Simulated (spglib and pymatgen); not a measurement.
```cif
data_F20O4Sn8
_chemical_formula_sum 'Sn8 O4 F20'
_space_group_name_H-M_alt 'C2/m'
_space_group_IT_number 12
_space_group_name_Hall '-C 2y'
_cell_length_a 9.18771
_cell_length_b 6.69191
_cell_length_c 8.32310
_cell_angle_alpha 90.000
_cell_angle_beta 116.513
_cell_angle_gamma 90.000
loop_
_atom_site_label
_atom_site_type_symbol
_atom_site_symmetry_multiplicity
_atom_site_Wyckoff_symbol
_atom_site_fract_x
_atom_site_fract_y
_atom_site_fract_z
_atom_site_occupancy
Sn1 Sn 2 b 0.00000 0.50000 0.00000 1
Sn2 Sn 2 d 0.00000 0.50000 0.50000 1
Sn3 Sn 4 i 0.02755 0.00000 0.32341 1
O1 O 4 h 0.50000 0.30511 0.50000 1
F1 F 4 i 0.29760 0.50000 0.14670 1
F2 F 4 i 0.27716 0.00000 0.50179 1
F3 F 4 i 0.39528 0.00000 0.23751 1
F4 F 8 j 0.08674 0.20971 0.19909 1
```

Q: List the strongest reflections for Cu Kα radiation (λ = 1.54184 Å).

A: Simulated powder pattern, Cu Kα, λ = 1.54184 Å (kinematic, ideal powder, no thermal factors, no anomalous dispersion; the 30 strongest lines at most, above 1 %, up to 2θ = 90°):

| 2θ (°) | I/Imax (%) | hkl |
|---|---|---|
| 11.88 | 27 | (001) |
| 21.62 | 93 | (200) |
| 23.49 | 13 | (111) |
| 25.20 | 100 | (-1 1 2) |
| 26.64 | 62 | (020) |
| 29.12 | 6.9 | (201) |
| 32.78 | 5.5 | (-2 0 3) |
| 33.33 | 25 | (112) |
| 33.54 | 41 | (-3 1 2) |
| 34.56 | 29 | (220) |
| 35.41 | 5.7 | (-1 1 3) |
| 42.12 | 14 | (311) |
| 42.73 | 20 | (-2 2 3) |
| 44.06 | 11 | (400) |
| 44.68 | 8.1 | (113) |
| 45.50 | 6.1 | (023) |
| 46.17 | 20 | (-1 3 2) |
| 46.97 | 8.6 | (-1 1 4) |
| 51.28 | 6.4 | (312) |
| 51.45 | 6.0 | (132) |
| 51.58 | 21 | (-5 1 2) |
| 51.60 | 18 | (-3 3 2) |
| 51.74 | 6.9 | (-2 2 4) |
| 52.23 | 15 | (420) |
| 54.88 | 13 | (040) |
| 56.85 | 7.0 | (-4 2 4) |
| 57.07 | 7.9 | (114) |
| 59.67 | 9.4 | (240) |
| 65.85 | 14 | (-5 3 2) |
| 70.65 | 5.8 | (134) |

Structure: Materials Project mp-29590, relaxed with DFT. Analysis: spglib and pymatgen, 0.01 Å.
